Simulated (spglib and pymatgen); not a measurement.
## HoAl$_{3}$Ni$_{2}$: one structure

```
HoAl3Ni2
1.0
    8.93239     0.00000     0.00000
   -4.46620     7.73568     0.00000
    0.00000     0.00000     4.03611
Ho Al Ni
3 9 6
Direct
  0.66667   0.33333   0.50000
  0.33333   0.66667   0.50000
  0.00000   0.00000   0.00000
  0.00000   0.50000   0.00000
  0.50000   0.00000   0.00000
  0.50000   0.50000   0.00000
  0.00000   0.70267   0.50000
  0.00000   0.29733   0.50000
  0.29733   0.00000   0.50000
  0.70267   0.00000   0.50000
  0.29733   0.29733   0.50000
  0.70267   0.70267   0.50000
  0.36201   0.18101   0.00000
  0.63799   0.81899   0.00000
  0.18101   0.36201   0.00000
  0.81899   0.63799   0.00000
  0.81899   0.18101   0.00000
  0.18101   0.81899   0.00000
```

Question: Reduce this cell to its standard setting and name the space group.

Answer: Hexagonal, point group 6/mmm, Pearson symbol hP18; the primitive cell holds 18 atoms. Sites, in one of the equivalent choices of origin:

Space group P6/mmm (No. 191); a = 8.9324 Å, b = 8.9324 Å, c = 4.0361 Å, α = 90.00°, β = 90.00°, γ = 120.00°

```csv
atom,site,symmetry,x,y,z
Ho,2d,-6m2,0.3333,0.6667,0.5000
Ho,1a,6/mmm,0.0000,0.0000,0.0000
Al,3f,mmm,0.0000,0.5000,0.0000
Al,6k,m2m,0.2973,0.2973,0.5000
Ni,6l,mm2,0.1810,0.3620,0.0000
```

Structure: Materials Project mp-1212127, relaxed with DFT. Worked out with spglib and pymatgen to 0.01 Å.
